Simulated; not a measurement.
Worked example: self-consistent single point of CdS (P3m1, 4 atoms in the cell) in the unnamed code.

Method: PBEsol, default PAW files made with PBE (plane waves; the unnamed code).

The change in words: lattice scaled by 0.98; kpoints.mp_grid.grid: 7 7 4 → 13 13 7. Reference geometry:
```
CdS
1.0
    2.07621    -3.59610     0.00000
    2.07621     3.59610     0.00000
    0.00000     0.00000     6.74016
Cd S
2 2
Direct
  0.66667   0.33333   0.50742
  0.33333   0.66667   0.00000
  0.66667   0.33333   0.87700
  0.33333   0.66667   0.37700
```

Reference input (self-consistent single point, DFT, PBEsol, plane waves, default PAW files made with PBE): basis.ecutwfc = 420 eV; kpoints.mp_grid.grid = 7 7 4; hamiltonian.xc = pbesol; hamiltonian.pseudopotentials = {kind: paw} (the program's default PAW files); scf.occupations.method = fermi_dirac; scf.occupations.width = 0.02 eV. This run's input differs from it in these lines:

Input for the unnamed code:
```diff
@@ -2,10 +2,10 @@
   lattice:
-    - [2.07621000, -3.59610100, 0.00000000]
-    - [2.07621000, 3.59610100, 0.00000000]
-    - [0.00000000, 0.00000000, 6.74016000]
+    - [2.03468600, -3.52417900, 0.00000000]
+    - [2.03468600, 3.52417900, 0.00000000]
+    - [0.00000000, 0.00000000, 6.60535700]
   atoms:
-    - { symbol: Cd, position_ang: [2.07621000, -1.19870273, 3.42007851] }
-    - { symbol: Cd, position_ang: [2.07621000, 1.19870273, 0.00000000] }
-    - { symbol: S, position_ang: [2.07621000, -1.19870273, 5.91112032] }
-    - { symbol: S, position_ang: [2.07621000, 1.19870273, 2.54104032] }
+    - { symbol: Cd, position_ang: [2.03468600, -1.17472868, 3.35167704] }
+    - { symbol: Cd, position_ang: [2.03468600, 1.17472868, 0.00000000] }
+    - { symbol: S, position_ang: [2.03468600, -1.17472868, 5.79289809] }
+    - { symbol: S, position_ang: [2.03468600, 1.17472868, 2.49021959] }
 basis:
@@ -13,3 +13,3 @@
 kpoints:
-  mp_grid: { grid: [7, 7, 4] }
+  mp_grid: { grid: [13, 13, 7] }
 hamiltonian:
```

The program printed (abridged):

```
SCF iter   1: F=—  HF=-18140.418376 eV  |F-HF|=—  |Δ(HF+E_count)|=         —  Δρ=5.28e-3  dr2=3.44e-2  ethr=1.77e-3  ⟨swp⟩=6.4  Hψ=16754  notcnv=0
all-band conjugate gradients solve this SCF's bands
preconditioner: auto → Resta (q_TF=auto, 2.469 Å⁻¹)
SCF iter   2: F=—  HF=-18140.410156 eV  |F-HF|=—  |Δ(HF+E_count)|=   8.22e-3  Δρ=2.05e-3  dr2=6.20e-3  ethr=6.62e-5  ⟨swp⟩=2.9  Hψ=7754  notcnv=0  defer=212
   [... lines left out ...]
SCF iter   4: F=—  HF=-18140.408651 eV  |F-HF|=—  |Δ(HF+E_count)|=   5.41e-5  Δρ=2.06e-4  dr2=5.58e-5  ethr=4.93e-7  ⟨swp⟩=2.2  Hψ=6016  notcnv=0  defer=212
SCF iter   5: F=—  HF=-18140.408700 eV  |F-HF|=—  |Δ(HF+E_count)|=   4.95e-5  Δρ=4.94e-5  dr2=3.06e-6  ethr=1.07e-7  ⟨swp⟩=2.6  Hψ=6514  notcnv=0  defer=212
SCF iter   6: F=—  HF=-18140.408706 eV  |F-HF|=—  |Δ(HF+E_count)|=   5.82e-6  Δρ=1.33e-5  dr2=2.32e-7  ethr=5.88e-9  ⟨swp⟩=2.0  Hψ=6088  notcnv=0  defer=212
SCF iter   7: F=-18140.408707 eV  HF=-18140.408707 eV  |F-HF|=2.70e-8  |Δ(HF+E_count)|=   5.36e-7  Δρ=3.20e-6  dr2=1.42e-8  ethr=1.92e-10  ⟨swp⟩=8.1  Hψ=17736  notcnv=0
SCF 1 converged in 7 iterations: F = -18140.408707 eV  dr2 = 1.42e-8
Free energy (F): -18140.408707 eV
Internal energy: -18140.408707 eV  (E = F + TS)
E sigma→0 (E₀):  -18140.408707 eV
Fermi energy:    8.081926 eV
--- Forces (eV/Å), atoms counted from 1 ---
  atom   1  Cd     0.00000000    -0.00000000    -0.39700516
  atom   2  Cd     0.00000000     0.00000000     0.08285624
  atom   3  S      0.00000000    -0.00000000     0.25331546
  atom   4  S      0.00000000     0.00000000     0.06085548
--- Stress (GPa, compression-positive) ---
        2.413286       0.000000       0.000000
        0.000000       2.413286       0.000000
        0.000000       0.000000       3.839372
  P = ⅓ Tr σ = 2.8886 GPa (28.886 kbar)
  The stress holds the Pulay correction. Without it, at fixed plane waves, as pw.x and ABINIT print it: P = 2.8643 GPa
```

The run converged in 7 iterations. Against the reference run the free energy goes up by 7.2 meV/atom, the pressure goes from -1.04 to 2.89 GPa, the largest force goes from 0.339 to 0.397 eV/Å and the gap on the mesh goes from 1.042 to 1.177 eV.

The starting cell has typed, rounded lattice constants, without a prior relaxation at this level. Its lattice was rescaled by up to half a per cent. One atom was moved a little off its site on purpose. For this run, on top of that: lattice scaled by 0.98. The unnamed code's pressure includes its estimate of the finite-basis (Pulay) stress.
